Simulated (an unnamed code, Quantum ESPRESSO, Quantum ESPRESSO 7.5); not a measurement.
## Screening and band shifts of 2H-VOSe, 1 layer

How does 2H-VOSe, 1 layer respond to a gate-like field without added charge?

Main program and level: Quantum ESPRESSO 7.5; plane-wave DFT, PBE, GBRV ultrasoft pseudopotentials (geometry and cross-check by the unnamed code with PAW datasets; geometry under PBE).

This is a report of a sequence of runs, with most program output left out.

## (1) The starting structure

The cell holds 3 atoms: 1 Se, 1 V and 1 O. Cell: a = 3.073 Å, b = 3.073 Å, c = 19.938 Å, α = 90.0°, β = 90.0°, γ = 120.0°. It derives from VOSe. Vacuum lies along c.

This sheet is a model structure: its symmetry is held, and its stability is not tested here.

## (2) Relaxation with the unnamed code

The geometry comes first, from a plane-wave PAW code, so that the later runs on this slab share one structure.

Input file input.yaml:

```yaml
crystal:
  lattice:
    - [3.072714, 0.0, 0.0]
    - [-1.536357, 2.6610483826, 0.0]
    - [0.0, 0.0, 19.9378148083]
  atoms:
    - { symbol: Se, position: [0.3333333333, 0.6666666667, 0.4263255568] }
    - { symbol: V, position: [0.0, 0.0, 0.5214530068], spin: 1.0 }
    - { symbol: O, position: [0.3333333333, 0.6666666667, 0.5736744432] }
magnetization:
  spin_polarized: true
kpoints:
  mp_grid: { grid: [12, 12, 1] }
hamiltonian:
  xc: pbe
scf:
  occupations: { method: fermi_dirac, width: 0.05 }
  convergence: { dr2_threshold: 1.0e-08 }
efield:
  axis: 3
  dipole_correction: true
  ramp_position: 0.97
  ramp_width: 0.04
relax:
  f_tol: 0.01
  cell: { fix: [c, alpha, beta] }
output:
  write_potential: true
  write_density: true
  volumetric_format: npy
```

Command:

```
$ dft run input.yaml --threads 4 --pin off --max-ram 8192MiB --backend cpu --events-out ev --progress --plain --runs-dir out
```

The job ended after 27 s (4 threads of Arm Neoverse V2, shared host; peak memory 0.59 GiB).

Step by step:

```
step  energy less that of the first step (eV)  largest force component (eV/Å)  pressure (GPa)  volume (Å³)
   1                                   0.0000                          2.2561           -3.41       163.02
   2                                  -0.1980                          1.3002           -0.07       165.39
   3                                  -0.2973                          0.2065           -0.26       159.06
   4                                  -0.2993                          0.0212            0.03       158.64
   5                                  -0.2992                          0.0102            0.01       158.75
   6                                  -0.2992                          0.0002            0.00       158.82
  7*                                  -0.2973                          0.0006           -0.02       158.82
```

Relaxation steps marked * repeat the geometry before them on a plane-wave basis chosen anew for their cell, so energy and pressure can jump there.

Forces are held to the 6 operations that the run works with; a distortion that breaks them can't arise in this run.

```
cell as run  before  after  change
      a (Å)   3.073  3.033  -1.3 %
      b (Å)   3.073  3.033  -1.3 %
```

The atoms that moved most (Å, along periodic axes as changes of fractional coordinates times the final cell, across vacuum about the mean position):

```
atom     dx     dy      dz  length
  O3  0.000  0.000  -0.131   0.131
 Se1  0.000  0.000   0.119   0.119
  V2  0.000  0.000   0.012   0.012
```

The relaxed structure:

```xyz
3
Lattice="3.0329 0.0000 0.0000 -1.5164 2.6265 0.0000 0.0000 0.0000 19.9378" Properties=species:S:1:pos:R:3
Se    0.0000    1.7510    8.6186
V     0.0000    0.0000   10.4085
O     0.0000    1.7510   11.3073
```

This step gave:

* free energy: -8950.4491 eV
* energy at zero smearing: -8950.4409 eV
* smearing term TS: 0.01638 eV
* Fermi energy: -0.6521 eV
* magnetization: 0.6460 μB
* absolute magnetization: 0.7543 μB
* site moments: -0.03840, 0.4371, 0.05238 μB
* symmetry operations: 6
* work function of the upper face: 5.808 eV
* work function of the lower face: 4.725 eV
* dipole along the normal: -0.04768 e·Å

## (3) Self-consistent run: no field

The zero-field run is the reference. tefield and dipfield are on already, so that all runs share k-points and boundary.

Level of this step: plane-wave DFT, PBE, GBRV ultrasoft pseudopotentials (Quantum ESPRESSO 7.5).

Input file f0.in:

```
&control
  prefix = 'f0'
  outdir = './out'
  pseudo_dir = './pseudo'
  calculation = 'scf'
  tprnfor = .true.
  tefield = .true.
  dipfield = .true.
/
&system
  ibrav = 0
  nat = 3
  ntyp = 3
  ecutwfc = 40
  ecutrho = 200
  occupations = 'smearing'
  smearing = 'fd'
  degauss = 0.004
  edir = 3
  emaxpos = 0.97
  eopreg = 0.04
  eamp = 0.0
  nspin = 2
  starting_magnetization(2) = 0.17
/
&electrons
  conv_thr = 1e-09
  mixing_beta = 0.4
  electron_maxstep = 120
  mixing_mode = 'plain'
/
ATOMIC_SPECIES
  Se  78.9710  se_pbe_v1.uspp.F.UPF
  V   50.9415  v_pbe_v1.4.uspp.F.UPF
  O   15.9990  o_pbe_v1.2.uspp.F.UPF
CELL_PARAMETERS angstrom
  3.03286830747558 -0.00000000000000 -0.00000000000000
  -1.51643415373779 2.62654100060657 0.00000000000000
  -0.00000000000000 -0.00000000000000 19.93781480830000
ATOMIC_POSITIONS crystal
  Se  0.333333333333 0.666666666667 0.432275064594
  V   0.000000000000 -0.000000000000 0.522048958293
  O   0.333333333333 0.666666666667 0.567128983913
K_POINTS automatic
  12 12 1 0 0 0
```

Command:

```
$ OMP_NUM_THREADS=1 mpirun -n 4 pw.x -nk 4 -in f0.in > f0.out
```

Read from the output:

```
free energy             : -3008.5642 eV
energy at zero smearing : -3008.5546 eV
Fermi energy            : -1.015 eV
magnetization           : 0.64 μB
absolute magnetization  : 0.75 μB
dipole along the normal : -0.04788 e·Å
site moments            : -0.0395, 0.4365, 0.0509 μB
```

Routines nest. By routine:

```
     routine  calls
       PWSCF      1
   electrons      1
     c_bands     16
     cegterg    592
       h_psi   1826
        fftw  57570
    vloc_psi   1826
    sum_band     16
      calbec   2566
h_psi:calbec   1826
  add_vuspsi   1826
       s_psi   1826
    init_run      1
   init_us_2   1258
```

The run needed 16 iterations to bring the estimated error under 1e-09 Ry; the largest force on any atom, held or free, is 0.03 eV/Å. The cell keeps a moment of 0.6 μB.

## (4) Electrostatic potential

plot_num = 11 writes the bare and Hartree potential. It leaves out exchange and correlation, which fade slowly, so it flattens close to the surface.

Input file f0.pot.in:

```
&inputpp
  prefix = 'f0'
  outdir = './out'
  filplot = 'f0.pot.dat'
  plot_num = 11
/
```

Command:

```
$ OMP_NUM_THREADS=1 mpirun -n 4 pp.x -in f0.pot.in > f0.pot.out
```

Numbers from this step:

| Property | Result |
| --- | --- |
| work function of the upper face | 5.819 eV |
| slope of the potential above | 7.12e-6 eV/Å |
| upper vacuum line continued to the top atoms, over the Fermi level | 5.819 eV |
| work function of the lower face | 4.731 eV |
| slope of the potential below | -2.11e-5 eV/Å |
| lower vacuum line continued to the bottom atoms, over the Fermi level | 4.731 eV |

The vacuum is flat to 0.1 meV/Å, so its level is well defined. Inside the slab the curve depends on the local part of the pseudopotentials; only the vacuum level has a meaning of its own.

## (5) Band structure: no field

A bands run reads the converged density and follows the path given under K_POINTS.

f0.bands.in is the input of step 3 with these lines changed:

```diff
@@ -1,7 +1,6 @@
 &control
-  prefix = 'f0'
+  prefix = 'f0.bands'
   outdir = './out'
   pseudo_dir = './pseudo'
-  calculation = 'scf'
-  tprnfor = .true.
+  calculation = 'bands'
   tefield = .true.
@@ -22,2 +21,3 @@
   eamp = 0.0
+  nbnd = 18
   nspin = 2
@@ -26,6 +26,6 @@
 &electrons
-  conv_thr = 1e-09
+  conv_thr = 1e-07
   mixing_beta = 0.4
   electron_maxstep = 120
-  mixing_mode = 'plain'
+  mixing_mode = 'local-TF'
 /
@@ -43,3 +43,7 @@
   O   0.333333333333 0.666666666667 0.567128983913
-K_POINTS automatic
-  12 12 1 0 0 0
+K_POINTS crystal_b
+4
+  0.0000000000 0.0000000000 0.0000000000 14
+  0.5000000000 0.0000000000 0.0000000000 14
+  0.3333333333 0.3333333333 0.0000000000 14
+  0.0000000000 0.0000000000 0.0000000000 1
```

Command:

```
$ cp -r out/f0.save out/f0.bands.save
$ cp out/f0.xml out/f0.bands.xml
$ OMP_NUM_THREADS=1 mpirun -n 4 pw.x -nk 4 -in f0.bands.in > f0.bands.out
```

Band numbers count within the set of bands kept for display. The electronic bands at the labelled points (eV, zero at the Fermi level; # counts the bands kept):

```
  point  up #5  up #6  up #7  up #8  down #5  down #6  down #7  down #8
      Γ  -0.80  -0.80   0.83   2.23    -0.42    -0.42     1.36     2.54
halfway  -2.62  -1.19  -0.17   1.08    -2.54    -0.92     0.34     1.46
      M  -2.23  -1.23  -0.36   0.72    -2.09    -1.12     0.14     1.30
halfway  -2.96  -2.03  -0.44   0.55    -2.88    -1.92     0.12     1.15
      K  -4.29  -1.92  -0.75   0.42    -4.22    -1.81    -0.16     1.04
halfway  -2.55  -1.83  -0.27   0.97    -2.45    -1.66     0.25     1.38
      Γ  -0.80  -0.80   0.83   2.23    -0.42    -0.42     1.36     2.54
```

## (6) Self-consistent run: field 0.1 V/Å

eamp is the field in Hartree atomic units (1 a.u. = 51.42 V/Å). With dipfield on, it is the field in the vacuum beside an isolated sheet. The run starts from the density of the one before.

f1.in is the input of step 3 with these lines changed:

```diff
@@ -1,3 +1,3 @@
 &control
-  prefix = 'f0'
+  prefix = 'f1'
   outdir = './out'
@@ -21,3 +21,3 @@
   eopreg = 0.04
-  eamp = 0.0
+  eamp = 0.00194469
   nspin = 2
@@ -30,2 +30,3 @@
   mixing_mode = 'plain'
+  startingpot = 'file'
 /
```

Command:

```
$ cp -r out/f0.save out/f1.save
$ OMP_NUM_THREADS=1 mpirun -n 4 pw.x -nk 4 -in f1.in > f1.out
```

Read from the output:

```
free energy             : -3008.5604 eV
energy at zero smearing : -3008.5509 eV
Fermi energy            : -1.024 eV
dipole along the normal : -0.02838 e·Å
site moments            : -0.0393, 0.4353, 0.0509 μB
```

The dipole goes from -0.0479 to -0.0284 e Å, 0.1951 e Å per V/Å.

## (7) Electrostatic potential

Input file f1.pot.in:

```
&inputpp
  prefix = 'f1'
  outdir = './out'
  filplot = 'f1.pot.dat'
  plot_num = 11
/
```

Command:

```
$ OMP_NUM_THREADS=1 mpirun -n 4 pp.x -in f1.pot.in > f1.pot.out
```

Read from the output:

| Item | Value |
| --- | --- |
| slope of the potential above | 0.1000 eV/Å |
| upper vacuum line continued to the top atoms, over the Fermi level | 5.762 eV |
| slope of the potential below | 0.09998 eV/Å |
| lower vacuum line continued to the bottom atoms, over the Fermi level | 4.849 eV |

The slope in the vacuum is 0.100 eV/Å for an applied 0.10 V/Å, as it should be.

## (8) Ground state: field 0.2 V/Å

f2.in is the input of step 6 with these lines changed:

```diff
@@ -1,3 +1,3 @@
 &control
-  prefix = 'f1'
+  prefix = 'f2'
   outdir = './out'
@@ -21,3 +21,3 @@
   eopreg = 0.04
-  eamp = 0.00194469
+  eamp = 0.00388938
   nspin = 2
```

Command:

```
$ cp -r out/f0.save out/f2.save
$ OMP_NUM_THREADS=1 mpirun -n 4 pw.x -nk 4 -in f2.in > f2.out
```

Read from the output:

- free energy: -3008.5585 eV
- energy at zero smearing: -3008.5490 eV
- Fermi energy: -1.033 eV
- dipole along the normal: -0.008848 e·Å
- site moments: -0.0391, 0.4339, 0.0509 μB

The dipole goes from -0.0479 to -0.0088 e Å, 0.1952 e Å per V/Å.

## (9) Potential by pp.x

Input file f2.pot.in:

```
&inputpp
  prefix = 'f2'
  outdir = './out'
  filplot = 'f2.pot.dat'
  plot_num = 11
/
```

Command:

```
$ OMP_NUM_THREADS=1 mpirun -n 4 pp.x -in f2.pot.in > f2.pot.out
```

Numbers from this step:

| Item | Value |
| --- | --- |
| slope of the potential above | 0.2000 eV/Å |
| upper vacuum line continued to the top atoms, over the Fermi level | 5.707 eV |
| slope of the potential below | 0.2000 eV/Å |
| lower vacuum line continued to the bottom atoms, over the Fermi level | 4.968 eV |

The slope in the vacuum is 0.200 eV/Å for an applied 0.20 V/Å, as it should be.

## (10) Band structure: field 0.2 V/Å

f2.bands.in is the input of step 5 with these lines changed:

```diff
@@ -1,3 +1,3 @@
 &control
-  prefix = 'f0.bands'
+  prefix = 'f2.bands'
   outdir = './out'
@@ -20,3 +20,3 @@
   eopreg = 0.04
-  eamp = 0.0
+  eamp = 0.00388938
   nbnd = 18
```

Command:

```
$ cp -r out/f2.save out/f2.bands.save
$ cp out/f2.xml out/f2.bands.xml
$ OMP_NUM_THREADS=1 mpirun -n 4 pw.x -nk 4 -in f2.bands.in > f2.bands.out
```

Band numbers count within the set of bands kept for display. The electronic bands at the labelled points (eV, zero at the Fermi level; # counts the bands kept):

```
  point  up #5  up #6  up #7  up #8  down #5  down #6  down #7  down #8
      Γ  -0.80  -0.80   0.84   2.23    -0.43    -0.43     1.37     2.54
halfway  -2.64  -1.19  -0.17   1.08    -2.55    -0.93     0.34     1.45
      M  -2.24  -1.24  -0.35   0.72    -2.10    -1.13     0.14     1.29
halfway  -2.97  -2.04  -0.44   0.55    -2.90    -1.93     0.12     1.14
      K  -4.28  -1.92  -0.75   0.42    -4.21    -1.82    -0.16     1.04
halfway  -2.57  -1.84  -0.27   0.96    -2.46    -1.67     0.25     1.37
      Γ  -0.80  -0.80   0.84   2.23    -0.43    -0.43     1.37     2.54
```

Upper empty bands that drop with the field can be states of the vacuum, held by the sawtooth; they depend on the cell's width.

## (11) SCF with pw.x: field -0.2 V/Å

f3.in is the input of step 8 with these lines changed:

```diff
@@ -1,3 +1,3 @@
 &control
-  prefix = 'f2'
+  prefix = 'f3'
   outdir = './out'
@@ -21,3 +21,3 @@
   eopreg = 0.04
-  eamp = 0.00388938
+  eamp = -0.00388938
   nspin = 2
```

Command:

```
$ cp -r out/f0.save out/f3.save
$ OMP_NUM_THREADS=1 mpirun -n 4 pw.x -nk 4 -in f3.in > f3.out
```

This step gave:

* free energy: -3008.5777 eV
* energy at zero smearing: -3008.5681 eV
* Fermi energy: -1.000 eV
* absolute magnetization: 0.76 μB
* dipole along the normal: -0.08694 e·Å
* site moments: -0.0399, 0.4393, 0.0508 μB

The dipole goes from -0.0479 to -0.0869 e Å, 0.1953 e Å per V/Å.

## (12) Electrostatic potential

Input file f3.pot.in:

```
&inputpp
  prefix = 'f3'
  outdir = './out'
  filplot = 'f3.pot.dat'
  plot_num = 11
/
```

Command:

```
$ OMP_NUM_THREADS=1 mpirun -n 4 pp.x -in f3.pot.in > f3.pot.out
```

This step gave:

* slope of the potential above: -0.2000 eV/Å
* upper vacuum line continued to the top atoms, over the Fermi level: 5.934 eV
* slope of the potential below: -0.2000 eV/Å
* lower vacuum line continued to the bottom atoms, over the Fermi level: 4.497 eV

The slope in the vacuum is -0.200 eV/Å for an applied -0.20 V/Å, as it should be.

Each curve counts from the Fermi level of its own run.

The runs together. Potential energy against z:

```
z (Å)  potential at 0 V/Å (eV)  potential at 0.1 V/Å (eV)  potential at 0.2 V/Å (eV)  potential at -0.2 V/Å (eV)
    0                     5.00                       4.65                       4.29                        5.72
    1                     4.73                       4.09                       3.44                        6.02
    2                     4.73                       4.19                       3.64                        5.82
    3                     4.73                       4.29                       3.84                        5.62
    4                     4.73                       4.39                       4.04                        5.42
    5                     4.73                       4.49                       4.24                        5.22
    6                     4.71                       4.56                       4.42                        5.00
    7                     4.23                       4.17                       4.11                        4.34
    8                    -5.44                      -5.45                      -5.47                       -5.42
    9                    -13.7                      -13.7                      -13.7                       -13.7
   10                    -11.6                      -11.6                      -11.6                       -11.6
   11                    -12.1                      -12.1                      -12.1                       -12.1
   12                     3.58                       3.61                       3.65                        3.51
   13                     5.76                       5.87                       5.99                        5.53
   14                     5.82                       6.03                       6.24                        5.39
   15                     5.82                       6.13                       6.45                        5.20
   16                     5.82                       6.23                       6.65                        5.00
   17                     5.82                       6.33                       6.85                        4.80
   18                     5.82                       6.43                       7.05                        4.60
   19                     5.82                       6.53                       7.25                        4.40
```

## (13) Band structure: field -0.2 V/Å

f3.bands.in is the input of step 10 with these lines changed:

```diff
@@ -1,3 +1,3 @@
 &control
-  prefix = 'f2.bands'
+  prefix = 'f3.bands'
   outdir = './out'
@@ -20,3 +20,3 @@
   eopreg = 0.04
-  eamp = 0.00388938
+  eamp = -0.00388938
   nbnd = 18
```

Command:

```
$ cp -r out/f3.save out/f3.bands.save
$ cp out/f3.xml out/f3.bands.xml
$ OMP_NUM_THREADS=1 mpirun -n 4 pw.x -nk 4 -in f3.bands.in > f3.bands.out
```

Band numbers count within the set of bands kept for display. Electronic bands along the path, in eV, zero at the Fermi level; # counts the bands kept:

```
  point  up #5  up #6  up #7  up #8  down #5  down #6  down #7  down #8
      Γ  -0.80  -0.80   0.82   2.23    -0.42    -0.42     1.35     2.55
halfway  -2.61  -1.18  -0.18   1.09    -2.52    -0.91     0.34     1.47
      M  -2.21  -1.22  -0.37   0.73    -2.08    -1.11     0.13     1.31
halfway  -2.95  -2.02  -0.44   0.56    -2.87    -1.91     0.12     1.15
      K  -4.29  -1.91  -0.75   0.42    -4.22    -1.80    -0.15     1.05
halfway  -2.54  -1.82  -0.27   0.97    -2.44    -1.65     0.25     1.38
      Γ  -0.80  -0.80   0.82   2.23    -0.42    -0.42     1.35     2.55
```

Upper empty bands that drop with the field can be states of the vacuum, held by the sawtooth; they depend on the cell's width.

## (14) Valence density

plot_num = 0 writes the valence density.

Input file f0.rho.in:

```
&inputpp
  prefix = 'f0'
  outdir = './out'
  filplot = 'f0.rho.dat'
  plot_num = 0
/
```

Command:

```
$ OMP_NUM_THREADS=1 mpirun -n 4 pp.x -in f0.rho.in > f0.rho.out
```

This step gave:

| Property | Result |
| --- | --- |
| electrons by integration | 25.00 e |

Mean over planes. Table of valence density, planar mean by z:

```
z (Å)  valence density, planar mean (e/Å³)
  5.0                               5.9e-5
  5.5                               2.7e-4
  6.0                              0.00122
  6.5                              0.00560
  7.0                               0.0257
  7.5                                0.112
  8.0                                0.323
  8.5                                0.415
  9.0                                0.423
  9.5                                0.373
 10.0                                0.941
 10.5                                 1.60
 11.0                                 1.01
 11.5                                0.802
 12.0                                0.177
 12.5                               0.0260
 13.0                              0.00412
 13.5                               6.8e-4
 14.0                               1.2e-4
```

Valence density in the ca plane at fractional y = 0.667, with atoms of Se and O within 0.2 Å of it. It is the smooth field of the valence electrons, not physical close to the nuclei.

Values in e/Å³, 5 rows by 16 columns, each cell a mean:
```
0.0 0.0 0.0 0.0 0.0 0.0 0.1 0.2 0.3 0.5 0.1 0.0 0.0 0.0 0.0 0.0
0.0 0.0 0.0 0.0 0.0 0.0 0.2 0.5 0.3 0.4 0.3 0.0 0.0 0.0 0.0 0.0
0.0 0.0 0.0 0.0 0.0 0.0 0.5 0.7 0.5 1.6 2.3 0.1 0.0 0.0 0.0 0.0
0.0 0.0 0.0 0.0 0.0 0.0 0.5 0.8 0.5 2.2 3.3 0.1 0.0 0.0 0.0 0.0
0.0 0.0 0.0 0.0 0.0 0.0 0.3 0.6 0.4 0.6 0.6 0.0 0.0 0.0 0.0 0.0
```
Columns run along c (16.0 Å, from fractional 0.08 to 0.88 of the cell), rows up along a (3.0 Å). Atoms in or near the plane, at fractional coordinates: Se at (0.43, 0.33), O at (0.57, 0.33).

The density integrates to 25.000 electrons, as the 25 of the input ask.

## (15) Density by pp.x

Input file f2.rho.in:

```
&inputpp
  prefix = 'f2'
  outdir = './out'
  filplot = 'f2.rho.dat'
  plot_num = 0
/
```

Command:

```
$ OMP_NUM_THREADS=1 mpirun -n 4 pp.x -in f2.rho.in > f2.rho.out
```

[end of part 1 of 2]

[Logs are printed without paths, hosts, clocks, repeated set-up lines and the standing remarks that a program may print on its own settings, such as how far it seeks lower states.]

[Hosts, paths, dates, database ids (printed as entryN), source tags and the programs' standing remarks are cut or masked in the printed files.]

[Maps of the electrostatic potential energy from the unnamed code leave out the sawtooth potential of an applied field or a dipole correction, so their vacuum need not be flat; planar profiles and work functions include it.]
